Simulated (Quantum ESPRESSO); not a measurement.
# Collinear magnetic orders of CrTe2 with Quantum ESPRESSO

Aim: find out which collinear order of CrTe2 costs least.

Calculated with Quantum ESPRESSO 7.5; PBEsol; plane waves with GBRV 1.5 PBEsol potentials, no spin-orbit coupling.

## 1. Set-up

The structure is trigonal, space group P-3m1 (No. 164). The conventional cell has a = 3.863 Å, b = 3.863 Å, c = 6.200 Å, α = 90.00°, β = 90.00°, γ = 120.00°. Nearest to Cr lie 6 Te at 2.71 Å. Nearest to Te lie 3 Cr at 2.71 Å. Farther neighbours and most contacts between anions are not listed.

Coordinates:

```cif
data_structure
_symmetry_space_group_name_H-M 'P-3m1'
_symmetry_Int_Tables_number 164
_cell_length_a 3.8633
_cell_length_b 3.8633
_cell_length_c 6.1996
_cell_angle_alpha 90.000
_cell_angle_beta 90.000
_cell_angle_gamma 120.000
_cell_volume 80.13
loop_
_atom_site_label
_atom_site_type_symbol
_atom_site_symmetry_multiplicity
_atom_site_Wyckoff_symbol
_atom_site_fract_x
_atom_site_fract_y
_atom_site_fract_z
_atom_site_occupancy
Cr1 Cr 1 b 0.00000 0.00000 0.50000 1
Te1 Te 2 d 0.33333 0.66667 0.25212 1
```

The cell comes from Materials Project 2023-11-01, a database of computed structures, and need not be the stable phase.

## 2. Start 1: ferro +

The signs are those of the starting moments on the seeded atoms, the atoms that are given a moment.

Contents of pw.in:

```
&CONTROL
  calculation = 'scf'
  prefix = 'pwscf'
  outdir = './tmp'
  pseudo_dir = './pseudo'
  disk_io = 'nowf'
/
&SYSTEM
  ibrav = 0
  celldm(1) = 8
  nat = 3
  ntyp = 2
  ecutwfc = 40
  ecutrho = 280
  nbnd = 22
  occupations = 'smearing'
  smearing = 'fd'
  degauss = 0.00367493
  nspin = 2
  starting_magnetization(1) = 0.2143
  starting_magnetization(2) = 0
/
&ELECTRONS
  conv_thr = 6d-09
  electron_maxstep = 150
  mixing_beta = 0.3
/
ATOMIC_SPECIES
Cr     51.9961 cr_pbesol_v1.5.uspp.F.UPF
Te    127.6000 te_pbesol_v1.uspp.F.UPF
CELL_PARAMETERS alat
   0.9125628217029    0.0000000000000    0.0000000000000
  -0.4562814108632    0.7903025861580    0.0000000000000
   0.0000000000000    0.0000000000000    1.4644322082627
ATOMIC_POSITIONS crystal
Cr      0.0000000000    0.0000000000    0.5000000000
Te      0.3333333300    0.6666666700    0.2521245300
Te      0.6666666700    0.3333333300    0.7478754700
K_POINTS automatic
6 6 6 0 0 0
```

Started as:

```
OMP_NUM_THREADS=1 mpirun -n 4 pw.x -nk 4 -in pw.in > pw.out
```

Log:

```text
Program PWSCF v.7.5 starts

     Message from routine setup:
     using ibrav=0 with symmetry is DISCOURAGED, use correct ibrav instead

     K-points division:     npool     =       4
     Subspace diagonalization in iterative solution of the eigenvalue problem:

     G-vector sticks info
     --------------------
     sticks:   dense  smooth     PW     G-vecs:    dense   smooth      PW
     Sum        1039     583    187                42873    18485    3043

     Using Slab Decomposition

     bravais-lattice index     =            0
     lattice parameter (alat)  =       8.0000  a.u.
     unit-cell volume          =     540.7486 (a.u.)^3
     number of atoms/cell      =            3
     number of atomic types    =            2
     number of electrons       =        26.00
     number of Kohn-Sham states=           22
     kinetic-energy cutoff     =      40.0000  Ry
     charge density cutoff     =     280.0000  Ry
     scf convergence threshold =      6.0E-09
     mixing beta               =       0.3000
     number of iterations used =            8  plain     mixing
     Exchange-correlation= SLA  PW   PSX  PSC
                           (   1   4  10   8   0   0   0)

     celldm(1)=   8.000000  celldm(2)=   0.000000  celldm(3)=   0.000000
     celldm(4)=   0.000000  celldm(5)=   0.000000  celldm(6)=   0.000000

     crystal axes: (cart. coord. in units of alat)
               a(1) = (   0.912563   0.000000   0.000000 )
               a(2) = (  -0.456281   0.790303   0.000000 )
               a(3) = (   0.000000   0.000000   1.464432 )

     reciprocal axes: (cart. coord. in units 2 pi/alat)
               b(1) = (  1.095815  0.632669 -0.000000 )
               b(2) = (  0.000000  1.265338  0.000000 )
               b(3) = (  0.000000 -0.000000  0.682859 )

     PseudoPot. # 1 for Cr read from file:
     cr_pbesol_v1.5.uspp.F.UPF
     Pseudo is Ultrasoft + core correction, Zval = 14.0
     Generated by new atomic code, or converted to UPF format
     Using radial grid of  857 points,  6 beta functions with:
                l(1) =   0
                l(2) =   0
                l(3) =   1
                l(4) =   1
                l(5) =   2
                l(6) =   2
     Q(r) pseudized with  8 coefficients,  rinner =    0.950   0.950   0.950
                                                       0.950   0.950

     PseudoPot. # 2 for Te read from file:
     te_pbesol_v1.uspp.F.UPF
     Pseudo is Ultrasoft + core correction, Zval =  6.0
     Generated by new atomic code, or converted to UPF format
     Using radial grid of  891 points,  5 beta functions with:
                l(1) =   0
                l(2) =   0
                l(3) =   1
                l(4) =   1
                l(5) =   2
     Q(r) pseudized with  6 coefficients,  rinner =    1.800   1.800   1.800
                                                       1.800   1.800

     atomic species   valence    mass     pseudopotential
     Cr               14.00    51.99610     Cr( 1.00)
     Te                6.00   127.60000     Te( 1.00)

     Starting magnetic structure
     atomic species   magnetization
     Cr              0.214
     Te              0.000

     12 Sym. Ops., with inversion, found

   Cartesian axes

     site n.     atom                  positions (alat units)
         1        Cr     tau(   1) = (   0.0000000   0.0000000   0.7322161  )
         2        Te     tau(   2) = (  -0.0000000   0.5268684   0.3692193  )
         3        Te     tau(   3) = (   0.4562814   0.2634342   1.0952129  )

     number of k points=    34  Fermi-Dirac smearing, width (Ry)=  0.0037
                       cart. coord. in units 2pi/alat
        k(    1) = (   0.0000000   0.0000000   0.0000000), wk =   0.0046296
        k(    2) = (   0.0000000   0.0000000   0.1138098), wk =   0.0092593
        k(    3) = (   0.0000000   0.0000000   0.2276195), wk =   0.0092593
        k(    4) = (   0.0000000   0.0000000  -0.3414293), wk =   0.0046296
        k(    5) = (   0.0000000   0.2108897   0.0000000), wk =   0.0277778
        [... 29 further k-points ...]

     Dense  grid:    42873 G-vectors     FFT dimensions: (  40,  40,  64)

     Smooth grid:    18485 G-vectors     FFT dimensions: (  30,  30,  48)

     Generating pointlists ...
     new r_m :   0.2639 (alat units)  2.1114 (a.u.) for type    1
     new r_m :   0.2639 (alat units)  2.1114 (a.u.) for type    2

     Initial potential from superposition of free atoms

     starting charge      24.9996, renormalised to      26.0000

     negative rho (up, down):  9.658E-04 6.224E-04
     Starting wfcs are   18 randomized atomic wfcs +    4 random wfcs

     Self-consistent Calculation

     iteration #  1     ecut=    40.00 Ry     beta= 0.30
     Davidson diagonalization with overlap
     ethr =  1.00E-02,  avg # of iterations =  5.8

     negative rho (up, down):  7.170E-04 9.863E-04

     total energy              =    -228.18163719 Ry
     estimated scf accuracy    <       0.51080670 Ry

     total magnetization       =     2.24 Bohr mag/cell
     absolute magnetization    =     2.88 Bohr mag/cell

     iteration #  2     ecut=    40.00 Ry     beta= 0.30
     Davidson diagonalization with overlap
     ethr =  1.96E-03,  avg # of iterations =  2.0

     negative rho (up, down):  5.207E-04 1.045E-03

     total energy              =    -228.17249358 Ry
     estimated scf accuracy    <       0.85661532 Ry

     total magnetization       =     2.70 Bohr mag/cell
     absolute magnetization    =     3.25 Bohr mag/cell

     iteration #  3     ecut=    40.00 Ry     beta= 0.30
     Davidson diagonalization with overlap
     ethr =  1.96E-03,  avg # of iterations =  1.0

     negative rho (up, down):  2.219E-04 1.311E-03

     total energy              =    -228.27154901 Ry
     estimated scf accuracy    <       0.12022685 Ry

     total magnetization       =     2.28 Bohr mag/cell
     absolute magnetization    =     3.13 Bohr mag/cell

     [... further iterations left out ...]

     iteration #  9     ecut=    40.00 Ry     beta= 0.30
     Davidson diagonalization with overlap
     ethr =  1.88E-08,  avg # of iterations =  2.0

     negative rho (up, down):  0.000E+00 1.830E-03

     total energy              =    -228.28672038 Ry
     estimated scf accuracy    <       0.00000059 Ry

     total magnetization       =     2.46 Bohr mag/cell
     absolute magnetization    =     3.49 Bohr mag/cell

     iteration # 10     ecut=    40.00 Ry     beta= 0.30
     Davidson diagonalization with overlap
     ethr =  2.28E-09,  avg # of iterations =  2.0

     negative rho (up, down):  0.000E+00 1.832E-03

     total energy              =    -228.28672090 Ry
     estimated scf accuracy    <       0.00000021 Ry

     total magnetization       =     2.46 Bohr mag/cell
     absolute magnetization    =     3.50 Bohr mag/cell

     iteration # 11     ecut=    40.00 Ry     beta= 0.30
     Davidson diagonalization with overlap
     ethr =  8.14E-10,  avg # of iterations =  1.4

     negative rho (up, down):  0.000E+00 1.836E-03

     total energy              =    -228.28672102 Ry
     estimated scf accuracy    <       0.00000002 Ry

     total magnetization       =     2.46 Bohr mag/cell
     absolute magnetization    =     3.50 Bohr mag/cell

     iteration # 12     ecut=    40.00 Ry     beta= 0.30
     Davidson diagonalization with overlap
     ethr =  5.87E-11,  avg # of iterations =  3.2

     negative rho (up, down):  0.000E+00 1.837E-03

     Magnetic moment per site  (integrated on atomic sphere of radius R)
     atom   1 (R=0.264)  charge= 12.4952  magn=  2.7419
     atom   2 (R=0.264)  charge=  3.1471  magn= -0.1595
     atom   3 (R=0.264)  charge=  3.1471  magn= -0.1595

     End of self-consistent calculation

     [... lines left out ...]
     the Fermi energy is     7.2543 ev

!    total energy              =    -228.28672111 Ry
     estimated scf accuracy    <          2.2E-09 Ry
     smearing contrib. (-TS)   =      -0.00113381 Ry
     internal energy E=F+TS    =    -228.28558731 Ry

     The total energy is F=E-TS. E is the sum of the following terms:
     one-electron contribution =    -150.15420762 Ry
     hartree contribution      =      83.52385357 Ry
     xc contribution           =     -50.98841822 Ry
     ewald contribution        =    -110.66681504 Ry

     total magnetization       =     2.46 Bohr mag/cell
     absolute magnetization    =     3.50 Bohr mag/cell

     convergence has been achieved in  12 iterations

=------------------------------------------------------------------------------=
   JOB DONE.
=------------------------------------------------------------------------------=
```

The job ended after 14 s (4 MPI ranks of Intel Xeon Platinum 8375C at 2.90GHz (Ice Lake), shared host; peak memory 0.49 GiB).

Spin moment in the atom's sphere by atom:

```
atom  spin moment in the atom's sphere (μB)
 Cr1                                   2.74
 Te2                                  -0.16
 Te3                                  -0.16
```

Numbers from this step:

```
smearing term TS       : 0.01543 eV
magnetization          : 2.457 μB
absolute magnetization : 3.499 μB
final state            : ferromagnetic
```

Spin density in the ac plane at fractional y = 0.000, with atoms of Cr within 0.2 Å of it.

Ten even steps from '0' (0.0 e/Å³) to '9' (3.1 e/Å³), each cell a mean:
```
00000000000000
00000000000000
00000000000000
00000000000000
00000000000000
00000000000000
00000000000000
10000000000000
31000000000012
95100000000026
98300000000149
95200000000136
52100000000013
10000000000001
00000000000000
00000000000000
00000000000000
00000000000000
00000000000000
00000000000000
00000000000000
00000000000000
```
Columns run along a (3.9 Å), rows up along c (6.2 Å). Atoms in or near the plane, at fractional coordinates: Cr at (0.00, 0.50).

Valence density in the ac plane at fractional y = 0.000, with atoms of Cr within 0.2 Å of it. It is the smooth field of the valence electrons, not physical close to the nuclei.

Ten steps, logarithmic in the rise over the least value, from '0' (0 e/Å³) to '9' (13 e/Å³), each cell a mean:
```
00000000000000
00000111100000
00001111111000
00011222211100
00111222221110
11112222222111
11122222222111
33222222222223
76422211122356
99632111112479
89742111112589
99632111112489
87532111112368
44322222222234
22222222222222
11112222222111
01112222221111
00011222221100
00001112111000
00000111110000
00000001000000
00000000000000
```
Columns run along a (3.9 Å), rows up along c (6.2 Å). Atoms in or near the plane, at fractional coordinates: Cr at (0.00, 0.50).

[end of part 1 of 2]

[Logs and program files are shortened in this print: banners, set-up blocks, solver, clock and traceback lines can be left out without a mark of their own.]

[Logs are printed without paths, hosts, clocks, repeated set-up lines and the standing remarks that a program may print on its own settings, such as how far it seeks lower states.]

[Hosts, paths, dates, database ids (printed as entryN), source tags and the programs' standing remarks are cut or masked in the printed files.]

[Where a cell is said to come from a database of computed structures, the database is the Materials Project.]
